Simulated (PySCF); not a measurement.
Gas-phase reaction: GeO2 + 2 F ⇌ GeF2 + O2

Computed with PySCF and rigid-rotor harmonic-oscillator thermochemistry at 1 bar. † marks an energy on the PBE0/def2-TZVP geometry and frequencies; other levels use their own. CCSD(T) freezes the core. Open shells (unrestricted): F (multiplicity 2, electronic degeneracy 6), O2 (multiplicity 3); the rest are closed-shell singlets. Spin-orbit splitting is ignored; it lowers the true energy and changes the entropy of F. Ge: all electrons, no relativistic terms. GeO2: computed as isolated molecules; such fragments, hydroxides, amides, oligomers or adducts are transient or little studied in the gas. CCSD(T) isn't extrapolated to the basis-set limit; its ΔH°(298 K) is -582.4 kJ in def2-SVP and -577.5 kJ in def2-TZVPP. The harmonic model lacks anharmonicity and excited electronic states, which grow with temperature; levels with a mode under 35 cm⁻¹ are left out. Warning, large T1 diagnostic: GeO2 (CCSD(T)/def2-TZVPP†).

| level | ΔE electronic, kJ | ΔH°(298 K), kJ | ΔS°(298 K), J/K | ΔG°(2500 K), kJ |
|---|---|---|---|---|
| CCSD(T)/def2-TZVPP† | -579 | -577 | -90 | -320 |
| M06-2X/def2-TZVP† | -640 | -638 | -90 | -381 |
| PBE0/def2-SVP† | -662 | -661 | -90 | -403 |
| PBE0/def2-TZVP | -634 | -632 | -90 | -375 |
| r2SCAN/def2-TZVP† | -633 | -631 | -90 | -374 |
| LDA/def2-TZVP† | -759 | -757 | -90 | -500 |
| ωB97M-V/def2-TZVP† | -646 | -645 | -90 | -387 |
ΔH° is lowest at LDA/def2-TZVP† and highest at CCSD(T)/def2-TZVPP†. No reference value is set beside these.
